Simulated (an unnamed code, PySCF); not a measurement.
Bond stretch in GeH, doublet.

- UHF/STO-3G = PySCF with unrestricted Hartree-Fock/STO-3G
- MRCISD+Q = FIC MRCISD+Q on CASSCF(5,5)/cc-pVTZ, cores with 3d frozen (unnamed code)
- UKS-TPSSh = unrestricted TPSSh/cc-pVTZ (PySCF)
- UKS-B3LYP/6-31G* = unrestricted B3LYP/6-31G*, spherical d run with PySCF
- UCCSD = CCSD on UHF/cc-pVTZ, cores with 3d frozen (unnamed code)

Energies are in kJ/mol, each relative to the lowest point of its own curve near equilibrium.

| R / Å | UHF/STO-3G | MRCISD+Q | UKS-TPSSh | UKS-B3LYP/6-31G* | UCCSD |
|---|---|---|---|---|---|
| 1.19 | 81.0 | 213.3 | 206.0 | 220.5 | 213.7 |
| 1.29 | 28.4 | 102.7 | 98.7 | 108.8 | 102.7 |
| 1.37 | 7.0 | 49.8 | 47.5 | 54.4 | 49.6 |
| 1.44 | 0.0 | 21.8 | 20.5 | 25.0 | 21.6 |
| 1.50 | 1.3 | 7.9 | 7.3 | 10.0 | 7.8 |
| 1.57 | 10.1 | 0.7 | 0.6 | 1.3 | 0.7 |
| 1.60 | 15.9 | 0.0 | 0.0 | 0.0 | 0.0 |
| 1.65 | 28.0 | 1.3 | 1.5 | 0.4 | 1.4 |
| 1.70 | 42.7 | 5.1 | 5.5 | 3.4 | 5.4 |
| 1.79 | 74.8 | 16.9 | 17.7 | 14.0 | 17.4 |
| 1.86 | 103.5 | 29.0 | 30.2 | 25.5 | 29.9 |
| 1.97 | 151.7 | 51.4 | 53.4 | 47.5 | 52.9 |
| 2.12 | 208.3 | 84.9 | 88.6 | 81.5 | 87.6 |

At the longest distance, 2.12 Å, UHF/STO-3G lies highest above its minimum (208.3 kJ/mol) and UKS-B3LYP/6-31G* lowest (81.5 kJ/mol).

The scan ran from 1.19 to 6.40 Å; beyond the distances shown one of the unrestricted levels run for this scan, shown here or not, changes its spin distribution in one step. The unrestricted determinant behind UHF/STO-3G is spin-contaminated at 2.12 Å (<S²> up to 1.1, against 0.75 for a pure doublet). The unrestricted determinant behind UCCSD is spin-contaminated at 2.12 Å (<S²> up to 0.9, against 0.75 for a pure doublet).
